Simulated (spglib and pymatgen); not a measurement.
```cif
data_Fe8Si12Tm12
_chemical_formula_sum 'Tm12 Fe8 Si12'
_space_group_name_H-M_alt 'Cmcm'
_space_group_IT_number 63
_space_group_name_Hall '-C 2c 2'
_cell_length_a 4.05175
_cell_length_b 10.38283
_cell_length_c 13.44610
_cell_angle_alpha 90.000
_cell_angle_beta 90.000
_cell_angle_gamma 90.000
loop_
_space_group_symop_operation_xyz
  'x, y, z'
  '-x, -y, -z'
  '-x, -y, z+1/2'
  'x, y, -z+1/2'
  'x, -y, -z'
  '-x, y, z'
  '-x, y, -z+1/2'
  'x, -y, z+1/2'
  'x+1/2, y+1/2, z'
  '-x+1/2, -y+1/2, -z'
  '-x+1/2, -y+1/2, z+1/2'
  'x+1/2, y+1/2, -z+1/2'
  'x+1/2, -y+1/2, -z'
  '-x+1/2, y+1/2, z'
  '-x+1/2, y+1/2, -z+1/2'
  'x+1/2, -y+1/2, z+1/2'
loop_
_atom_site_label
_atom_site_type_symbol
_atom_site_symmetry_multiplicity
_atom_site_Wyckoff_symbol
_atom_site_fract_x
_atom_site_fract_y
_atom_site_fract_z
_atom_site_occupancy
Tm1 Tm 4 c 0.00000 0.63749 0.25000 1
Tm2 Tm 8 f 0.00000 0.07903 0.61240 1
Fe1 Fe 8 f 0.00000 0.21432 0.08097 1
Si1 Si 4 c 0.00000 0.32749 0.25000 1
Si2 Si 8 f 0.00000 0.62393 0.03964 1
```

**Question.** Which lines does a powder of this crystal give with Cu Kα radiation (λ = 1.54184 Å)?

**Answer.** Simulated powder pattern, Cu Kα, λ = 1.54184 Å (kinematic, ideal powder, no thermal factors, no anomalous dispersion; the 30 strongest lines at most, above 1 %, up to 2θ = 90°):

| 2θ (°) | I/Imax (%) | hkl |
|---|---|---|
| 23.57 | 18 | (110) |
| 24.50 | 34 | (111) |
| 26.27 | 48 | (023) |
| 27.09 | 23 | (112) |
| 31.71 | 10 | (024) |
| 34.55 | 12 | (040) |
| 34.74 | 75 | (131) |
| 35.21 | 20 | (041) |
| 35.77 | 100 | (114) |
| 36.67 | 14 | (132) |
| 37.67 | 25 | (025) |
| 39.72 | 38 | (133) |
| 40.15 | 20 | (043) |
| 40.24 | 20 | (006) |
| 43.68 | 12 | (134) |
| 44.73 | 35 | (200) |
| 52.62 | 16 | (223) |
| 53.65 | 9.5 | (153) |
| 56.86 | 11 | (154) |
| 58.17 | 9.4 | (241) |
| 59.59 | 21 | (137) |
| 59.87 | 13 | (225) |
| 60.14 | 11 | (064) |
| 60.82 | 8.6 | (155) |
| 61.65 | 11 | (243) |
| 61.72 | 11 | (206) |
| 67.21 | 17 | (170) |
| 76.58 | 11 | (314) |
| 77.98 | 10 | (264) |
| 81.34 | 8.7 | (176) |

Coordinates from mp-1207959 of the Materials Project (computed, not measured). By spglib and pymatgen, symprec 0.01 Å.
